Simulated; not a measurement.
Input (CCSD(T)/aug-cc-pVDZ):

Input for the program:
```yaml
crystal:
  periodic: [false, false, false]
  atoms:
    - {symbol: N, position_ang: [-0.00000000, -0.00000000, -1.72022924]}
    - {symbol: C, position_ang: [-0.00000000, -0.00000000, -0.58190494]}
    - {symbol: C, position_ang: [0.00000000, 0.00000000, 0.78307236]}
    - {symbol: N, position_ang: [0.00000000, 0.00000000, 1.93863969]}
    - {symbol: H, position_ang: [-0.00000000, -0.00000000, -2.73587765]}
basis:
  gaussian:
    orbitals: aug-cc-pVDZ
total_charge: 1
magnetization: {spin_polarized: false}
correlation: {method: ccsd_t, electrons: outside_noble_gas}
output: {forces: true}
```

Output:

```
Functional definition: HF
integrals: 0.14 GiB planned
1027 factors; integrals over basis functions are off by at most 8.3e-4 eV
mean field: 0.26 GiB planned
mean field evaluation 1: about -5027.1457 eV, gradient 3.8e1 eV
mean field evaluation 2: about -5027.1496 eV, gradient 3.8e1 eV
mean field evaluation 4: about -5030.3916 eV, gradient 5.7e0 eV
mean field evaluation 8: about -5030.4985 eV, gradient 2.3e-1 eV
mean field evaluation 16: about -5030.4866 eV, gradient 1.6e0 eV
mean field -5030.49864913 eV, -184.8674155612 hartree, gradient 2.5e-6 eV, S^2 0.000000; 0 other end points of the search recorded, 0 dependent functions left out; unrestricted orbitals would lower it
4 core orbitals not correlated
reference -5030.49864913 eV, -184.8674155612 hartree; 9, 9 occupied and 88, 88 virtual orbitals, 1027 factors
densities: 0.72 GiB planned
second order -15.53192698 eV of doubles, -0.00000000 eV of singles
coupled cluster: 0.43 GiB planned
cycle   1  -14.92902756 eV  change    6.0e-1 eV  update   1.2e-1
cycle   2  -15.48672126 eV  change   -5.6e-1 eV  update   4.1e-2
cycle   3  -15.64547938 eV  change   -1.6e-1 eV  update   1.9e-2
cycle   4  -15.65233842 eV  change   -6.9e-3 eV  update   6.4e-3
cycle   5  -15.65787790 eV  change   -5.5e-3 eV  update   2.5e-3
cycle   6  -15.66007220 eV  change   -2.2e-3 eV  update   7.7e-4
cycle   7  -15.65971572 eV  change    3.6e-4 eV  update   2.5e-4
cycle   8  -15.65967885 eV  change    3.7e-5 eV  update   9.3e-5
cycle   9  -15.65970213 eV  change   -2.3e-5 eV  update   3.4e-5
cycle  10  -15.65966484 eV  change    3.7e-5 eV  update   1.1e-5
cycle  11  -15.65965847 eV  change    6.4e-6 eV  update   4.2e-6
cycle  12  -15.65965909 eV  change   -6.2e-7 eV  update   1.9e-6
coupled cluster: 0.44 GiB planned
perturbative correction -0.79068381 eV, -0.0290570941 hartree
the calculation of the forces begins
Total energy: -5046.94899203 eV, -185.4719545124 hartree
Atom 0 at    -0.000000    -0.000000    -1.720229 Å, force    -0.000000    -0.000000    -2.661748 eV/Å
Atom 1 at    -0.000000    -0.000000    -0.581905 Å, force     0.000000    -0.000000     1.397352 eV/Å
Atom 2 at     0.000000     0.000000     0.783072 Å, force     0.000000     0.000000    -1.780314 eV/Å
Atom 3 at     0.000000     0.000000     1.938640 Å, force    -0.000000     0.000000     3.341493 eV/Å
Atom 4 at    -0.000000    -0.000000    -2.735878 Å, force     0.000000    -0.000000    -0.296783 eV/Å
Dipole moment:    -0.000000     0.000000    -1.272771 e Å
```

It need not be the lowest isomer of its formula.
